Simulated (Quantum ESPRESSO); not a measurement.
**Input and output of a self-consistent single point for NiSi2 (Fm-3m, 3 atoms in the cell) (Quantum ESPRESSO)**

Computed with PBE, SSSP 1.1.2 efficiency (PBE) pseudopotentials (plane waves; Quantum ESPRESSO).

Input:

```fortran
&control
  calculation = 'scf'
  prefix = 'run'
  outdir = './work'
  pseudo_dir = './'
  verbosity = 'high'
  tprnfor = .true.
  tstress = .true.
/
&system
  ibrav = 0
  nat = 3
  ntyp = 2
  ecutwfc = 50
  ecutrho = 400
  occupations = 'smearing'
  smearing = 'gauss'
  degauss = 0.0073499
/
&electrons
  conv_thr = 1.0d-10
  mixing_beta = 0.4
/
ATOMIC_SPECIES
Si    28.0850  Si.pbe-n-rrkjus_psl.1.0.0.UPF
Ni    58.6934  ni_pbe_v1.4.uspp.F.UPF
ATOMIC_POSITIONS angstrom
Si    1.3484425000    1.3484425000    1.3484425000
Si    4.0453275000    4.0453275000    4.0453275000
Ni    0.0000000000    0.0000000000    0.0000000000
K_POINTS automatic
5 5 5  0 0 0
CELL_PARAMETERS bohr
   0.0000000000     5.0963740396     5.0963740396
   5.0963740396     0.0000000000     5.0963740396
   5.0963740396     5.0963740396     0.0000000000
```

The program printed (abridged):

```
     Message from routine setup:
     using ibrav=0 with symmetry is DISCOURAGED, use correct ibrav instead
     G-vector sticks info
     --------------------
     sticks:   dense  smooth     PW     G-vecs:    dense   smooth      PW
     Sum        1417     721    211                35749    12627    2109

     bravais-lattice index     =            0
     lattice parameter (alat)  =       7.2074  a.u.
     unit-cell volume          =     264.7365 (a.u.)^3
     number of atoms/cell      =            3
     number of atomic types    =            2
     number of electrons       =        26.00
     number of Kohn-Sham states=           17
     kinetic-energy cutoff     =      50.0000  Ry
     charge density cutoff     =     400.0000  Ry
     scf convergence threshold =      1.0E-10
     mixing beta               =       0.4000
     number of iterations used =            8  plain     mixing
     Exchange-correlation=  SLA  PW   PBX  PBC
                           (   1   4   3   4   0   0   0)

     crystal axes: (cart. coord. in units of alat)
               a(1) = (   0.000000   0.707107   0.707107 )
               a(2) = (   0.707107   0.000000   0.707107 )
               a(3) = (   0.707107   0.707107   0.000000 )

     reciprocal axes: (cart. coord. in units 2 pi/alat)
               b(1) = ( -0.707107  0.707107  0.707107 )
               b(2) = (  0.707107 -0.707107  0.707107 )
               b(3) = (  0.707107  0.707107 -0.707107 )

     ./Si.pbe-n-rrkjus_psl.1.0.0.UPF
     Pseudo is Ultrasoft + core correction, Zval =  4.0
     Using radial grid of 1141 points,  6 beta functions with:
     Q(r) pseudized with 0 coefficients

     ./ni_pbe_v1.4.uspp.F.UPF
     Pseudo is Ultrasoft + core correction, Zval = 18.0
     Using radial grid of  865 points,  6 beta functions with:
     Q(r) pseudized with 10 coefficients,  rinner =    0.980   0.980   0.980
                                                       0.980   0.980

     atomic species   valence    mass     pseudopotential
     Si                4.00    28.08500     Si( 1.00)
     Ni               18.00    58.69340     Ni( 1.00)

     48 Sym. Ops., with inversion, found

   Cartesian axes

     site n.     atom                  positions (alat units)
         1        Si     tau(   1) = (   0.3535534   0.3535534   0.3535534  )
         2        Si     tau(   2) = (   1.0606602   1.0606602   1.0606602  )
         3        Ni     tau(   3) = (   0.0000000   0.0000000   0.0000000  )

   Crystallographic axes

     site n.     atom                  positions (cryst. coord.)
         1        Si     tau(   1) = (  0.2500000  0.2500000  0.2500000  )
         2        Si     tau(   2) = (  0.7500000  0.7500000  0.7500000  )
         3        Ni     tau(   3) = (  0.0000000  0.0000000  0.0000000  )

     number of k points=    10  Gaussian smearing, width (Ry)=  0.0073
                       cart. coord. in units 2pi/alat
        k(    1) = (   0.0000000   0.0000000   0.0000000), wk =   0.0160000
        k(    2) = (   0.1414214   0.1414214  -0.1414214), wk =   0.1280000
        k(    3) = (   0.2828427   0.2828427  -0.2828427), wk =   0.1280000
   [... 7 lines left out ...]

     Dense  grid:    35749 G-vectors     FFT dimensions: (  45,  45,  45)

     Smooth grid:    12627 G-vectors     FFT dimensions: (  36,  36,  36)

     Initial potential from superposition of free atoms

     starting charge      23.9989, renormalised to      26.0000

     Self-consistent Calculation

     iteration #  1     ecut=    50.00 Ry     beta= 0.40
     Davidson diagonalization with overlap

---- Real-time Memory Report at c_bands before calling an iterative solver
           159 MiB given to the printing process from OS
            30 MiB allocation reported by mallinfo(arena+hblkhd)
------------------
     ethr =  1.00E-02,  avg # of iterations =  6.3

     total energy              =    -342.88197249 Ry
     estimated scf accuracy    <      51.79372859 Ry

     iteration #  2     ecut=    50.00 Ry     beta= 0.40
     Davidson diagonalization with overlap

---- Real-time Memory Report at c_bands before calling an iterative solver
           172 MiB given to the printing process from OS
            44 MiB allocation reported by mallinfo(arena+hblkhd)
------------------
     ethr =  1.00E-02,  avg # of iterations =  3.1

     total energy              =    -366.04213312 Ry
     estimated scf accuracy    <      34.91782585 Ry

     iteration #  3     ecut=    50.00 Ry     beta= 0.40
     Davidson diagonalization with overlap

---- Real-time Memory Report at c_bands before calling an iterative solver
           173 MiB given to the printing process from OS
            44 MiB allocation reported by mallinfo(arena+hblkhd)
------------------
     ethr =  1.00E-02,  avg # of iterations =  2.0

     total energy              =    -365.89902276 Ry
     estimated scf accuracy    <       7.72517319 Ry

   [... 24 blocks of this kind left out ...]

     iteration # 28     ecut=    50.00 Ry     beta= 0.40
     Davidson diagonalization with overlap

---- Real-time Memory Report at c_bands before calling an iterative solver
           175 MiB given to the printing process from OS
            47 MiB allocation reported by mallinfo(arena+hblkhd)
------------------
     ethr =  7.61E-13,  avg # of iterations =  3.2

     total energy              =    -366.19007181 Ry
     estimated scf accuracy    <          3.8E-10 Ry

     iteration # 29     ecut=    50.00 Ry     beta= 0.40
     Davidson diagonalization with overlap

---- Real-time Memory Report at c_bands before calling an iterative solver
           175 MiB given to the printing process from OS
            47 MiB allocation reported by mallinfo(arena+hblkhd)
------------------
     ethr =  7.61E-13,  avg # of iterations =  2.0

     End of self-consistent calculation

          k = 0.0000 0.0000 0.0000 (  1591 PWs)   bands (ev):

   -91.4161 -51.8170 -51.8170 -51.8170  -0.6470   8.0329   8.0329   8.0329
     9.7381   9.7381  13.0411  15.0196  15.0196  15.0196  15.5503  15.5503
    15.5503

     occupation numbers
     1.0000   1.0000   1.0000   1.0000   1.0000   1.0000   1.0000   1.0000
     1.0000   1.0000   1.0000   0.0000   0.0000   0.0000   0.0000   0.0000
     0.0000

          k = 0.1414 0.1414-0.1414 (  1576 PWs)   bands (ev):

   -91.4161 -51.8173 -51.8170 -51.8170  -0.0535   6.9103   8.2042   8.2042
     9.6629   9.6629  11.4087  13.5521  13.5521  14.1700  16.0566  16.0566
    17.0775

     occupation numbers
     1.0000   1.0000   1.0000   1.0000   1.0000   1.0000   1.0000   1.0000
     1.0000   1.0000   1.0000   0.0068   0.0068   0.0000   0.0000   0.0000
     0.0000

   [... 8 blocks of this kind left out ...]

     the Fermi energy is    13.3777 ev

!    total energy              =    -366.19007181 Ry
     estimated scf accuracy    <          3.7E-12 Ry
     smearing contrib. (-TS)   =      -0.00043043 Ry
     internal energy E=F+TS    =    -366.18964138 Ry

     The total energy is F=E-TS. E is the sum of the following terms:
     one-electron contribution =    -289.96545987 Ry
     hartree contribution      =     158.09379729 Ry
     xc contribution           =     -48.10324109 Ry
     ewald contribution        =    -186.21473771 Ry

     convergence has been achieved in  29 iterations

     Forces acting on atoms (cartesian axes, Ry/au):

     atom    1 type  1   force =     0.00000000    0.00000000    0.00000000
   [... zero for the other atoms too ...]

     Total force =     0.000000     Total SCF correction =     0.000000

          total   stress  (Ry/bohr**3)                   (kbar)     P=       53.24
   0.00036189  -0.00000000  -0.00000000           53.24       -0.00       -0.00
  -0.00000000   0.00036189  -0.00000000           -0.00       53.24       -0.00
  -0.00000000  -0.00000000   0.00036189           -0.00       -0.00       53.24

   JOB DONE.
```

The run converged in 29 iterations.

The starting cell has typed, rounded lattice constants, without a prior relaxation at this level. Its lattice was rescaled by up to half a per cent. Spin polarisation is off. With a pressure of about 5 GPa the cell is away from its equilibrium volume at this level.
